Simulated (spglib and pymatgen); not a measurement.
Data:

```xyz
10
Lattice="0.0000 4.6516 5.4541 2.8862 0.0000 5.4541 2.8862 4.6516 0.0000" Properties=species:S:1:pos:R:3 pbc="T T T"
Tb     2.8862     4.6516     5.4541
Tb     4.3293     6.9773     8.1812
B      2.8862     1.6747     5.4541
B      2.8862     7.6285     5.4541
B      1.4431     0.6511     2.7271
B      1.4431     4.0004     2.7271
Ir     2.8862     4.6516     9.5223
Ir     2.8862     4.6516     1.3860
Ir     1.4431     2.3258     4.1131
Ir     1.4431     2.3258     1.3411
```

Q: Determine the space group and list the independent atoms.

A: Orthorhombic, point group mmm, Pearson symbol oF40; the primitive cell holds 10 atoms. Sites, in one of the equivalent choices of origin:

Space group Fddd, origin choice 1 (No. 70); a = 5.7724 Å, b = 9.3031 Å, c = 10.9083 Å, α = 90.00°, β = 90.00°, γ = 90.00°

```
atom  site  symmetry       x       y       z
----  ----  --------  ------  ------  ------
Tb      8b       222  0.5000  0.5000  0.5000
B      16f       .2.  0.0000  0.1800  0.0000
Ir     16g       ..2  0.0000  0.0000  0.1271
```

Structure: Materials Project mp-1079255, relaxed with DFT. By spglib and pymatgen, symprec 0.01 Å.
